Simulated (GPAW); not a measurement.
**Si/Mo(110): work function by functional and basis**

How far do functional and basis move the work function of Si/Mo(110)?

Calculated with GPAW 26.7.0; GPAW, PAW setups; slab in vacuum, relaxation, in the first sound run; inputs show where later runs differ.

This is a report of a sequence of runs, with most program output left out.

**1. Set-up**

The cell holds 5 atoms: 4 Mo and 1 Si. Its edges and angles: a = 2.728 Å, b = 2.728 Å, c = 24.976 Å, α = 90.0°, β = 90.0°, γ = 70.5°. Vacuum lies along c.

**2. Relaxing the atoms**

The atoms are relaxed first, since the surface dipole, and with it the work function, follows the positions of the outer layers. The lowest 2 atoms are held at bulk positions and keep their forces.

run.py

```python
import json
import numpy as np
from ase import Atoms
from ase.constraints import FixAtoms
from ase.optimize import BFGS
from gpaw import GPAW, PW

slab = Atoms(
    ['Mo', 'Mo', 'Mo', 'Mo', 'Si'],
    positions=[
        [0.00000, 0.00000, 8.00000],
        [2.22739, -0.00000, 10.22739],
        [0.00000, 0.00000, 12.45477],
        [2.22739, -0.00000, 14.68216],
        [0.00000, 0.00000, 16.97599]],
    cell=[[2.22739, -1.575, 0.0], [2.22739, 1.575, 0.0], [0.0, 0.0, 24.97599]],
    pbc=[True, True, False])

slab.calc = GPAW(mode=PW(400), xc='PBE', kpts={'size': (12, 12, 1), 'gamma': True},
                 occupations={'name': 'fermi-dirac', 'width': 0.1}, nbands='200%',
                 convergence={'density': 1e-05}, maxiter=200,
                 poissonsolver={'dipolelayer': 'xy'},
                 symmetry={'tolerance': 1e-3, 'extra_ids': [1, 1, 0, 0, 0]}, txt='slab.txt')
result = {}
slab.set_constraint(FixAtoms([0, 1]))
path = []
opt = BFGS(slab, maxstep=0.2)
opt.attach(lambda: path.append((slab.get_potential_energy(), slab.positions.tolist(), slab.get_forces().tolist())))
result['relaxed'] = bool(opt.run(fmax=0.03, steps=40))
result['path'] = path
energy = slab.get_potential_energy()
fermi = slab.calc.get_fermi_level()
v = slab.calc.get_electrostatic_potential().mean((0, 1)) - fermi
n = slab.calc.get_pseudo_density().mean((0, 1))
L = slab.cell[2, 2]
z = np.arange(len(v)) * L / len(v)
low, high = slab.positions[:, 2].min(), slab.positions[:, 2].max()
below, above = np.interp([low - 5.8, high + 5.8], z, v)
slopes = [np.interp(x, z, np.gradient(v, z)) for x in (low - 5.8, high + 5.8)]
eps = np.array([[slab.calc.get_eigenvalues(k, s) for k in range(len(slab.calc.get_ibz_k_points()))]
                for s in range(slab.calc.get_number_of_spins())]) - fermi
top, bottom = eps[eps < 0].max(), eps[eps > 0].min()
dipole = slab.get_dipole_moment()[2]
print(f'energy {energy:.4f} eV, Fermi level {fermi:.4f} eV, dipole {dipole:.5f} e A')
print(f'potential 5.8 A off the faces, from the Fermi level: lower {below:.4f} eV, upper {above:.4f} eV')
print(f'slope of the potential there: lower {slopes[0]:.5f}, upper {slopes[1]:.5f} eV/A')
print(f'nearest levels on the mesh: {top:.4f} and {bottom:.4f} eV')
print('magnetic moment', round(slab.get_magnetic_moment(), 3))
result.update(energy=energy, fermi=fermi, dipole=dipole, below=below, above=above, slopes=slopes, edges=[top, bottom],
              z=z.tolist(), v=v.tolist(), n=n.tolist(), positions=slab.positions.tolist(),
              forces=slab.get_forces(apply_constraint=False).tolist(), moments=slab.get_magnetic_moments().tolist())
json.dump(result, open('result.json', 'w'))
```

The run is started by

```console
$ OMP_NUM_THREADS=1 OPENBLAS_NUM_THREADS=1 python run.py
```

Run time: 47 min. Hardware: 1 thread of Arm Neoverse V1, shared host; peak memory 0.33 GiB.

Step by step:

```csv
step,energy less that of the first step (eV),largest force (eV/Å)
1,0.0000,0.9086
2,-0.0214,0.8258
3,-0.0783,0.5062
4,-0.0843,0.2676
5,-0.0871,0.1927
6,-0.0920,0.1185
7,-0.0924,0.1203
8,-0.0946,0.1441
9,-0.0964,0.1522
10,-0.0987,0.0761
11,-0.0990,0.0190
```

The atoms that moved most (Å):

```csv
atom,dx,dy,dz,length
Si5,0.000,0.000,-0.193,0.193
Mo4,0.000,0.000,0.008,0.008
```

Final coordinates:

```xyz
5
Lattice="2.2274 -1.5750 0.0000 2.2274 1.5750 0.0000 0.0000 0.0000 24.9760" Properties=species:S:1:pos:R:3
Mo    0.0000    0.0000    8.0000
Mo    2.2274    0.0000   10.2274
Mo    0.0000    0.0000   12.4592
Mo    2.2274    0.0000   14.6906
Si    0.0000    0.0000   16.7832
```

Numbers from this step:

| Quantity | Value |
| --- | --- |
| dipole along the normal | -0.02268 e·Å |
| levels nearest the Fermi level on the mesh | -0.01404, 0.01069 eV from the Fermi level |
| upper work function | 5.221 eV |
| lower work function | 4.635 eV |

The electrostatic potential energy of an electron (without an applied field's), less the Fermi level, planar mean oscillates, so the rows of the table below give means over windows of 2.19 Å about each position, cut where the curve ends. Its maxima inside the range that stand out by 2 % of the span (Å: eV): 9.2: -2.16, 11.3: -2.16, 13.5: -2.12, 15.8: -2.43. Its minima: 8.0: -28.1, 10.2: -28.6, 12.5: -28.5, 14.7: -28.4, 16.8: -18.6.

Electrostatic potential energy of an electron (without an applied field's), less the Fermi level, planar mean against z; means over each step:

```csv
z (Å),"electrostatic potential energy of an electron (without an applied field's), less the Fermi level, planar mean (eV)"
1.09,4.66
3.29,4.63
5.48,4.22
7.67,-12.6
9.86,-13.7
12.05,-13.6
14.24,-13.5
16.43,-9.14
18.62,3.86
20.81,5.22
23.00,5.22
```

The pseudo valence density, planar mean by z:

```csv
z (Å),"pseudo valence density, planar mean (e/Å³)"
4.0,1.5e-4
4.5,5.1e-4
5.0,0.00165
5.5,0.00555
6.0,0.0175
6.5,0.0544
7.0,0.188
7.5,0.747
8.0,1.90
8.5,0.778
9.0,0.337
9.5,0.469
10.0,1.54
10.5,1.41
11.0,0.431
11.5,0.344
12.0,0.889
12.5,1.96
13.0,0.718
13.5,0.327
14.0,0.506
14.5,1.64
15.0,1.30
15.5,0.407
16.0,0.304
16.5,0.283
17.0,0.255
17.5,0.216
18.0,0.0872
18.5,0.0245
19.0,0.00625
19.5,0.00155
20.0,3.7e-4
20.5,9.2e-5
```

The relaxation lowered the energy of the cell by 0.0990 eV (energies extrapolated to zero smearing; the optimiser's log prints free energies). The largest force left on a free atom is 0.019 eV/Å.

**3. The slab's potential**

The work function is the vacuum plateau of the electrostatic potential less the Fermi level; a dipole layer lets the two faces have plateaus of their own.

This step: GPAW, PAW setups; slab in vacuum (GPAW 26.7.0).

Edit run.py of step 2 so:

```diff
@@ -3,4 +3,2 @@
 from ase import Atoms
-from ase.constraints import FixAtoms
-from ase.optimize import BFGS
 from gpaw import GPAW, PW
@@ -12,5 +10,5 @@
         [2.22739, -0.00000, 10.22739],
-        [0.00000, 0.00000, 12.45477],
-        [2.22739, -0.00000, 14.68216],
-        [0.00000, 0.00000, 16.97599]],
+        [0.00000, 0.00000, 12.45923],
+        [2.22739, -0.00000, 14.69055],
+        [0.00000, -0.00000, 16.78319]],
     cell=[[2.22739, -1.575, 0.0], [2.22739, 1.575, 0.0], [0.0, 0.0, 24.97599]],
@@ -22,10 +20,4 @@
                  poissonsolver={'dipolelayer': 'xy'},
-                 symmetry={'tolerance': 1e-3, 'extra_ids': [1, 1, 0, 0, 0]}, txt='slab.txt')
+                 symmetry={'tolerance': 1e-3}, txt='slab.txt')
 result = {}
-slab.set_constraint(FixAtoms([0, 1]))
-path = []
-opt = BFGS(slab, maxstep=0.2)
-opt.attach(lambda: path.append((slab.get_potential_energy(), slab.positions.tolist(), slab.get_forces().tolist())))
-result['relaxed'] = bool(opt.run(fmax=0.03, steps=40))
-result['path'] = path
 energy = slab.get_potential_energy()
```

The job ended after 5.1 min (1 thread; peak memory 0.33 GiB).

Numbers from this step:

```
dipole along the normal                    : -0.02266 e·Å
levels nearest the Fermi level on the mesh : -0.01405, 0.01069 eV from the Fermi level
```

The electrostatic potential energy of an electron (without an applied field's), less the Fermi level, planar mean oscillates, so the rows of the table below give means over windows of 2.19 Å about each position, cut where the curve ends. Its maxima inside the range that stand out by 2 % of the span (Å: eV): 9.2: -2.16, 11.3: -2.16, 13.5: -2.12, 15.8: -2.43. Its minima: 8.0: -28.1, 10.2: -28.6, 12.5: -28.5, 14.7: -28.4, 16.8: -18.6.

The electrostatic potential energy of an electron (without an applied field's), less the Fermi level, planar mean by z; means over each step:

```csv
z (Å),"electrostatic potential energy of an electron (without an applied field's), less the Fermi level, planar mean (eV)"
1.09,4.66
3.29,4.63
5.48,4.22
7.67,-12.6
9.86,-13.7
12.05,-13.6
14.24,-13.5
16.43,-9.14
18.62,3.86
20.81,5.22
23.00,5.22
```

The pseudo valence density, planar mean oscillates, so the rows of the table below give means over windows of 2.29 Å about each position, cut where the curve ends. Its maxima inside the range that stand out by 2 % of the span (Å: e/Å³): 7.9: 1.93, 10.2: 1.98, 12.5: 1.98, 14.8: 1.92. Its minima: 9.2: 0.322, 11.4: 0.325, 13.5: 0.320.

The pseudo valence density, planar mean by z; means over each step:

z (Å), pseudo valence density, planar mean (e/Å³) and a bar:
```
     3.44       0.00 
     5.72       0.02 #
     8.02       0.85 #############################
    10.30       0.88 ##############################
    12.59       0.88 ##############################
    14.88       0.88 ##############################
    17.18       0.21 #######
    19.46       0.01 
    21.75       0.00
```

Force by atom:

```csv
atom,x (eV/Å),y (eV/Å),z (eV/Å),size
Mo1,0.000,0.000,0.523,0.523
Mo2,0.000,0.000,-0.526,0.526
Mo3,0.000,0.000,0.002,0.002
Mo4,0.000,0.000,-0.018,0.018
Si5,0.000,0.000,0.019,0.019
```

The potential is flat to 2.4e-4 eV/Å where it is read, so the vacuum is wide enough.

**4. Self-consistent run: xc = "LDA"**

The same geometry under LDA, to see how far the functional moves the levels against the vacuum.

Edit run.py of step 3 so:

```diff
@@ -16,3 +16,3 @@
 
-slab.calc = GPAW(mode=PW(400), xc='PBE', kpts={'size': (12, 12, 1), 'gamma': True},
+slab.calc = GPAW(mode=PW(400), xc='LDA', kpts={'size': (12, 12, 1), 'gamma': True},
                  occupations={'name': 'fermi-dirac', 'width': 0.1}, nbands='200%',
```

Run time: 5.1 min. Hardware: 1 thread; peak memory 0.33 GiB.

Numbers from this step:

| Property | Result |
| --- | --- |
| dipole along the normal | -0.01768 e·Å |
| levels nearest the Fermi level on the mesh | -0.01617, 0.01168 eV from the Fermi level |
| upper work function | 5.387 eV |
| lower work function | 4.930 eV |

The electrostatic potential energy of an electron (without an applied field's), less the Fermi level, planar mean oscillates, so the rows of the table below give means over windows of 2.19 Å about each position, cut where the curve ends. Its maxima inside the range that stand out by 2 % of the span (Å: eV): 9.2: -1.86, 11.3: -1.87, 13.5: -1.82, 15.8: -2.19. Its minima: 8.0: -27.9, 10.2: -28.3, 12.5: -28.2, 14.7: -28.2, 16.8: -18.3.

The electrostatic potential energy of an electron (without an applied field's), less the Fermi level, planar mean by z; means over each step:

z (Å), electrostatic potential energy of an electron (without an applied field's), less the Fermi level, planar mean (eV) and a bar from the least value:
```
     1.09        4.9 #############################
     3.29        4.9 #############################
     5.48        4.5 #############################
     7.67      -12.3 ##
     9.86      -13.4 
    12.05      -13.4 
    14.24      -13.3 
    16.43       -8.9 #######
    18.62        4.0 ############################
    20.81        5.4 ##############################
    23.00        5.4 ##############################
```

The pseudo valence density, planar mean oscillates, so the rows of the table below give means over windows of 2.29 Å about each position, cut where the curve ends. Its maxima inside the range that stand out by 2 % of the span (Å: e/Å³): 7.9: 1.93, 10.2: 1.98, 12.5: 1.98, 14.8: 1.92. Its minima: 9.2: 0.322, 11.4: 0.326, 13.5: 0.320.

Table of pseudo valence density, planar mean by z; means over each step:

```csv
z (Å),"pseudo valence density, planar mean (e/Å³)"
3.44,1.0e-4
5.72,0.0243
8.02,0.854
10.30,0.879
12.59,0.880
14.88,0.877
17.18,0.213
19.46,0.00652
21.75,1.0e-5
```

Force by atom:

```csv
atom,x (eV/Å),y (eV/Å),z (eV/Å),size
Mo1,0.00,0.00,1.10,1.10
Mo2,0.00,0.00,-0.53,0.53
Mo3,0.00,0.00,0.00,0.00
Mo4,0.00,0.00,-0.22,0.22
Si5,0.00,0.00,-0.36,0.36
```

The upper face's work function is 5.387 eV, against 5.221 eV in the first plane-wave PBE run at this geometry.

**5. OptPBE vdW: xc = "optPBE-vdW"**

The same geometry under optPBE-vdW, to see how far the functional moves the levels against the vacuum (the van der Waals functionals take revPBE setups).

Edit run.py of step 4 so:

```diff
@@ -16,3 +16,3 @@
 
-slab.calc = GPAW(mode=PW(400), xc='LDA', kpts={'size': (12, 12, 1), 'gamma': True},
+slab.calc = GPAW(mode=PW(400), xc='optPBE-vdW', kpts={'size': (12, 12, 1), 'gamma': True},
                  occupations={'name': 'fermi-dirac', 'width': 0.1}, nbands='200%',
```

Elapsed: 5.7 min, on 1 thread; peak memory 0.45 GiB.

Numbers from this step:

```yaml
dipole_along_the_normal: -0.02143 e·Å
levels_nearest_the_fermi_level_on_the_mesh: -0.01182, 0.003473 eV from the Fermi level
upper_work_function: 5.365 eV
lower_work_function: 4.811 eV
```

The electrostatic potential energy of an electron (without an applied field's), less the Fermi level, planar mean by z:

z (Å), electrostatic potential energy of an electron (without an applied field's), less the Fermi level, planar mean (eV) and a bar from the least value:
```
      0.0        5.1 ##############################
      0.5        4.8 ##############################
      1.0        4.8 ##############################
      1.5        4.8 ##############################
      2.0        4.8 ##############################
      2.5        4.8 ##############################
      3.0        4.8 ##############################
      3.5        4.8 ##############################
      4.0        4.8 #############################
      4.5        4.8 #############################
      5.0        4.7 #############################
      5.5        4.6 #############################
      6.0        4.2 #############################
      6.5        2.9 ############################
      7.0       -1.1 ########################
      7.5      -13.5 #############
      8.0      -27.9 
      8.5      -13.6 #############
      9.0       -2.6 #######################
      9.5       -6.8 ###################
     10.0      -24.3 ###
     10.5      -22.7 #####
     11.0       -5.8 ####################
     11.5       -3.0 #######################
     12.0      -15.4 ###########
     12.5      -28.2 
     13.0      -12.3 ##############
     13.5       -2.3 #######################
     14.0       -7.6 ##################
     14.5      -25.2 ###
     15.0      -21.3 ######
     15.5       -5.2 #####################
     16.0       -3.5 ######################
     16.5      -14.2 ############
     17.0      -15.7 ###########
     17.5       -2.9 #######################
     18.0        3.0 ############################
     18.5        4.7 #############################
     19.0        5.2 ##############################
     19.5        5.3 ##############################
     20.0        5.4 ##############################
     20.5        5.4 ##############################
     21.0        5.4 ##############################
     21.5        5.4 ##############################
     22.0        5.4 ##############################
     22.5        5.4 ##############################
     23.0        5.4 ##############################
     23.5        5.4 ##############################
     24.0        5.4 ##############################
     24.5        5.4 ##############################
```

The upper face's work function is 5.365 eV, against 5.221 eV in the first plane-wave PBE run at this geometry.

**6. Self-consistent run: xc = "vdW-DF2"**

The same geometry under vdW-DF2, to see how far the functional moves the levels against the vacuum (the van der Waals functionals take revPBE setups).

Edit run.py of step 5 so:

```diff
@@ -16,3 +16,3 @@
 
-slab.calc = GPAW(mode=PW(400), xc='optPBE-vdW', kpts={'size': (12, 12, 1), 'gamma': True},
+slab.calc = GPAW(mode=PW(400), xc='vdW-DF2', kpts={'size': (12, 12, 1), 'gamma': True},
                  occupations={'name': 'fermi-dirac', 'width': 0.1}, nbands='200%',
```

Wall time 5.9 min (1 thread); peak memory 0.45 GiB.

This step gave:

| Item | Value |
| --- | --- |
| dipole along the normal | -0.01958 e·Å |
| levels nearest the Fermi level on the mesh | -0.005228, 0.001357 eV from the Fermi level |
| upper work function | 5.420 eV |
| lower work function | 4.914 eV |

The electrostatic potential energy of an electron (without an applied field's), less the Fermi level, planar mean oscillates, so the rows of the table below give means over windows of 2.19 Å about each position, cut where the curve ends. Its maxima inside the range that stand out by 2 % of the span (Å: eV): 9.2: -2.50, 11.3: -2.49, 13.5: -2.44, 15.8: -2.60. Its minima: 8.0: -28.2, 10.2: -28.6, 12.5: -28.5, 14.7: -28.5, 16.8: -18.5.

Table of electrostatic potential energy of an electron (without an applied field's), less the Fermi level, planar mean by z; means over each step:

```csv
z (Å),"electrostatic potential energy of an electron (without an applied field's), less the Fermi level, planar mean (eV)"
1.09,4.94
3.29,4.91
5.48,4.41
7.67,-12.7
9.86,-13.9
12.05,-13.8
14.24,-13.7
16.43,-9.19
18.62,3.96
20.81,5.41
23.00,5.42
```

The upper face's work function is 5.420 eV, against 5.221 eV in the first plane-wave PBE run at this geometry.

**7. Self-consistent run: xc = "revPBE"**

The same geometry under revPBE, to see how far the functional moves the levels against the vacuum.

Edit run.py of step 6 so:

```diff
@@ -16,3 +16,3 @@
 
-slab.calc = GPAW(mode=PW(400), xc='vdW-DF2', kpts={'size': (12, 12, 1), 'gamma': True},
+slab.calc = GPAW(mode=PW(400), xc='revPBE', kpts={'size': (12, 12, 1), 'gamma': True},
                  occupations={'name': 'fermi-dirac', 'width': 0.1}, nbands='200%',
```

Run time: 4.8 min. Hardware: 1 thread; peak memory 0.33 GiB.

This step gave:

```yaml
dipole_along_the_normal: -0.02489 e·Å
levels_nearest_the_fermi_level_on_the_mesh: -0.01122, 0.009948 eV from the Fermi level
upper_work_function: 5.151 eV
lower_work_function: 4.508 eV
```

The electrostatic potential energy of an electron (without an applied field's), less the Fermi level, planar mean oscillates, so the rows of the table below give means over windows of 2.19 Å about each position, cut where the curve ends. Its maxima inside the range that stand out by 2 % of the span (Å: eV): 9.2: -2.22, 11.3: -2.22, 13.5: -2.17, 15.8: -2.48. Its minima: 8.0: -28.1, 10.2: -28.6, 12.5: -28.5, 14.7: -28.5, 16.8: -18.6.

Table of electrostatic potential energy of an electron (without an applied field's), less the Fermi level, planar mean by z; means over each step:

```csv
z (Å),"electrostatic potential energy of an electron (without an applied field's), less the Fermi level, planar mean (eV)"
1.09,4.54
3.29,4.51
5.48,4.10
7.67,-12.6
9.86,-13.7
12.05,-13.7
14.24,-13.6
16.43,-9.21
18.62,3.80
20.81,5.15
23.00,5.15
```

The upper face's work function is 5.151 eV, against 5.221 eV in the first plane-wave PBE run at this geometry.

**8. Self-consistent run: xc = "RPBE"**

The same geometry under RPBE, to see how far the functional moves the levels against the vacuum.

Edit run.py of step 7 so:

```diff
@@ -16,3 +16,3 @@
 
-slab.calc = GPAW(mode=PW(400), xc='revPBE', kpts={'size': (12, 12, 1), 'gamma': True},
+slab.calc = GPAW(mode=PW(400), xc='RPBE', kpts={'size': (12, 12, 1), 'gamma': True},
                  occupations={'name': 'fermi-dirac', 'width': 0.1}, nbands='200%',
```

Elapsed: 5.2 min, on 1 thread; peak memory 0.33 GiB.

This step gave:

- dipole along the normal: -0.02572 e·Å
- levels nearest the Fermi level on the mesh: -0.009462, 0.009748 eV from the Fermi level
- upper work function: 5.152 eV
- lower work function: 4.487 eV

The electrostatic potential energy of an electron (without an applied field's), less the Fermi level, planar mean oscillates, so the rows of the table below give means over windows of 2.19 Å about each position, cut where the curve ends. Its maxima inside the range that stand out by 2 % of the span (Å: eV): 9.2: -2.25, 11.3: -2.24, 13.5: -2.20, 15.8: -2.51. Its minima: 8.0: -28.2, 10.2: -28.6, 12.5: -28.5, 14.7: -28.5, 16.8: -18.7.

Table of electrostatic potential energy of an electron (without an applied field's), less the Fermi level, planar mean by z; means over each step:

```csv
z (Å),"electrostatic potential energy of an electron (without an applied field's), less the Fermi level, planar mean (eV)"
1.09,4.52
3.29,4.48
5.48,4.07
7.67,-12.7
9.86,-13.7
12.05,-13.7
14.24,-13.6
16.43,-9.23
18.62,3.79
20.81,5.15
23.00,5.15
```

The upper face's work function is 5.152 eV, against 5.221 eV in the first plane-wave PBE run at this geometry.

(Part 1 of 2 ends here.)

[Logs are printed without paths, hosts, clocks, repeated set-up lines and the standing remarks that a program may print on its own settings, such as how far it seeks lower states.]

[Hosts, paths, dates, database ids (printed as entryN), source tags and the programs' standing remarks are cut or masked in the printed files.]
